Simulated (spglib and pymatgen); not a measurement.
# InPd$_{3}$ structure problem

```cif
data_In2Pd6
_chemical_formula_sum 'In2 Pd6'
_space_group_name_H-M_alt 'I4/mmm'
_space_group_IT_number 139
_space_group_name_Hall '-I 4 2'
_cell_length_a 4.13231
_cell_length_b 4.13231
_cell_length_c 7.51900
_cell_angle_alpha 90.000
_cell_angle_beta 90.000
_cell_angle_gamma 90.000
loop_
_atom_site_label
_atom_site_type_symbol
_atom_site_symmetry_multiplicity
_atom_site_Wyckoff_symbol
_atom_site_fract_x
_atom_site_fract_y
_atom_site_fract_z
_atom_site_occupancy
In1 In 2 a 0.00000 0.00000 0.00000 1
Pd1 Pd 4 d 0.00000 0.50000 0.25000 1
Pd2 Pd 2 b 0.00000 0.00000 0.50000 1
```

Q: List the strongest reflections for Co Kα radiation (λ = 1.79026 Å).

A: Simulated powder pattern, Co Kα, λ = 1.79026 Å (kinematic, ideal powder, no thermal factors, no anomalous dispersion; the 30 strongest lines at most, above 1 %, up to 2θ = 90°):

```json
[
 {"2θ (°)": "45.66", "d (Å)": "2.307", "I/Imax (%)": "100", "hkl": "(112)"},
 {"2θ (°)": "51.35", "d (Å)": "2.066", "I/Imax (%)": "35", "hkl": "(200)"},
 {"2θ (°)": "56.87", "d (Å)": "1.880", "I/Imax (%)": "13", "hkl": "(004)"},
 {"2θ (°)": "75.57", "d (Å)": "1.461", "I/Imax (%)": "11", "hkl": "(220)"},
 {"2θ (°)": "80.15", "d (Å)": "1.390", "I/Imax (%)": "19", "hkl": "(204)"}
]
```

Coordinates from mp-1007664 of the Materials Project (computed, not measured). By spglib and pymatgen, symprec 0.01 Å.
